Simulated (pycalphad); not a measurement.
**Solubility of Fe in hcp Ti**

All values are pycalphad results on the COST 507 light-alloy database (1999) (1 atm), not direct measurements. The database dates from 1999; later assessments differ in places, in temperatures and in the compounds included. Diffusion is slow at the low end, where real alloys seldom reach equilibrium.

Each column gives the Fe content (at.%) of the matrix in two-phase equilibrium with that one phase alone, all others suspended, so the columns of phases that are not stable there are metastable solubilities; "dissolved" means that the alloy named is a single phase.

```csv
T (°C),against FETI,against LAVES_C14,against fcc,stable phases of Ti-15Fe (at.%)
227,0.00014,0.00032,0.022,FETI + hcp
307,0.0011,0.0023,0.065,FETI + hcp
387,0.0050,0.0099,0.14,FETI + hcp
467,0.017,0.031,0.27,FETI + hcp
547,0.046,0.078,0.45,FETI + hcp
```

Question: Fit ln x(Fe) against 1/T for the solubility against FETI (mole fractions, points under 5 at.%).

Answer: The slope gives Q ≈ 62 kJ per mole of dissolved Fe, with a prefactor of about 4.2; the line misses the points by up to 0.71 %.

Database names, with the compositions (at.%) that they take in these runs: FETI: Ti 50 Fe 50; LAVES_C14: Ti 44-63 Fe 37-56.
